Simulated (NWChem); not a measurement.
Isomers of C3H5FSi, each optimised at PBE0/def2-SVP with NWChem, gas phase unless a solvent is named. Flexible species stand in one conformer each, which need not be the lowest.  Relative energies count from the lowest isomer at each level and are electronic, without zero-point energy, on those geometries.

A: FC1=CC[SiH2]1
B: C#C[C@@H](F)[SiH3]
C: C#C[SiH2]CF

### Question
Which isomer is lowest, and do the levels agree? Levels: PBE0/def2-SVP; PBE/def2-TZVP; B3LYP/def2-TZVP; LDA (Slater exchange, VWN5)/def2-TZVP; M06-2X/def2-TZVP; PW6B95/def2-TZVP.

### Answer
All put A lowest.
```json
[
 {"quantity": "relative energy, PBE0/def2-SVP (kcal/mol)", "A": "0.0", "B": "32.6", "C": "22.5"},
 {"quantity": "relative energy, PBE/def2-TZVP (kcal/mol)", "A": "0.0", "B": "29.5", "C": "17.8"},
 {"quantity": "relative energy, B3LYP/def2-TZVP (kcal/mol)", "A": "0.0", "B": "23.6", "C": "10.6"},
 {"quantity": "relative energy, LDA (Slater exchange, VWN5)/def2-TZVP (kcal/mol)", "A": "0.0", "B": "35.2", "C": "25.8"},
 {"quantity": "relative energy, M06-2X/def2-TZVP (kcal/mol)", "A": "0.0", "B": "25.6", "C": "12.5"},
 {"quantity": "relative energy, PW6B95/def2-TZVP (kcal/mol)", "A": "0.0", "B": "28.7", "C": "15.8"}
]
```
